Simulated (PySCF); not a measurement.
Gas-phase reaction: SnO₂ + 4 Cl ⇌ SnCl₄ + O₂

Energies from PySCF, thermal terms from the rigid-rotor harmonic-oscillator model, ideal gas at 1 bar. † marks an energy on the PBE0/def2-TZVP geometry and frequencies; other levels use their own. Open shells (unrestricted): Cl (multiplicity 2, electronic degeneracy 6), O₂ (multiplicity 3); the rest are closed-shell singlets. Spin-orbit splitting is ignored; it lowers the true energy and changes the entropy of Cl. B3LYP is the form with VWN-RPA correlation. Sn: scalar-relativistic def2 core potential, no spin-orbit coupling. SnO₂: computed as isolated molecules; such fragments, hydroxides, amides, oligomers or adducts are transient or little studied in the gas. The harmonic model lacks anharmonicity and excited electronic states, which grow with temperature; levels with a mode under 35 cm⁻¹ are left out. Soft modes under 120 cm⁻¹ make the harmonic entropy rough for SnCl₄.

```json
[
 {"level": "B3LYP/def2-TZVP†", "ΔE electronic, kJ": "-986", "ΔH°(298 K), kJ": "-981", "ΔS°(298 K), J/K": "-356", "ΔG°(2000 K), kJ": "-262"},
 {"level": "HF/def2-TZVP†", "ΔE electronic, kJ": "-922", "ΔH°(298 K), kJ": "-917", "ΔS°(298 K), J/K": "-356", "ΔG°(2000 K), kJ": "-199"},
 {"level": "M06-2X/def2-TZVP†", "ΔE electronic, kJ": "-1094", "ΔH°(298 K), kJ": "-1089", "ΔS°(298 K), J/K": "-356", "ΔG°(2000 K), kJ": "-370"},
 {"level": "PBE/def2-SVP", "ΔE electronic, kJ": "-1101", "ΔH°(298 K), kJ": "-1096", "ΔS°(298 K), J/K": "-355", "ΔG°(2000 K), kJ": "-380"},
 {"level": "PBE0/def2-QZVP†", "ΔE electronic, kJ": "-1067", "ΔH°(298 K), kJ": "-1062", "ΔS°(298 K), J/K": "-356", "ΔG°(2000 K), kJ": "-343"},
 {"level": "PBE0/def2-TZVP", "ΔE electronic, kJ": "-1073", "ΔH°(298 K), kJ": "-1068", "ΔS°(298 K), J/K": "-356", "ΔG°(2000 K), kJ": "-350"},
 {"level": "r2SCAN/def2-TZVP†", "ΔE electronic, kJ": "-1070", "ΔH°(298 K), kJ": "-1065", "ΔS°(298 K), J/K": "-356", "ΔG°(2000 K), kJ": "-346"}
]
```
ΔH° is lowest at PBE/def2-SVP and highest at HF/def2-TZVP†. No reference value is set beside these.
